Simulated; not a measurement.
**SiMo: one structure**

Given:

```xyz
4
Lattice="1.5396 -4.4658 0.0000 1.5396 4.4658 0.0000 0.0000 0.0000 4.1473" Properties=species:S:1:pos:R:3 pbc="T T T"
Si     1.5396    -0.7682     3.1105
Si     1.5396     0.7682     1.0368
Mo     1.5396    -3.2270     3.1105
Mo     1.5396     3.2270     1.0368
```

Question: What is the symmetry of this crystal? Give space group, standard cell and sites.

Answer: Orthorhombic, point group mmm, Pearson symbol oS8; the primitive cell holds 4 atoms. Sites, in one of the equivalent choices of origin:

Space group Cmcm (No. 63); a = 3.079 Å, b = 8.932 Å, c = 4.147 Å, α = β = γ = 90.00°

| atom | site | symmetry | x | y | z |
|---|---|---|---|---|---|
| Si | 4c | m2m | 0.0000 | 0.5860 | 0.2500 |
| Mo | 4c | m2m | 0.0000 | 0.1387 | 0.7500 |

The structure was relaxed: PBE, not spin-polarised, no dispersion term. These elements were put into this structure type; it need not be a real phase. By spglib and pymatgen, symprec 0.01 Å.
